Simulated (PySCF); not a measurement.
Level of theory: TPSSh-D3(BJ)/def2-TZVP // CAM-B3LYP-D3(BJ)/def2-TZVP (PySCF 2.14.0). Isolated molecules, 0 K electronic values unless said otherwise. One relaxed conformer stands for a flexible species; it need not be the lowest. 

Reference species (SMILES): `CC(=O)CC#N` (neutral, multiplicity 1).

```yaml
LUMO: -1.67 eV
S1 oscillator strength: 0.000
HOMO: -7.12 eV
```

Changed species: `C/C(O)=C/C#N`.

Task: Predict the effect on the LUMO, S1 oscillator strength and HOMO.

Result: the LUMO goes up by 0.38 eV, to -1.29 eV; the S1 oscillator strength stays essentially unchanged; the HOMO rises by 0.45 eV, to -6.67 eV.
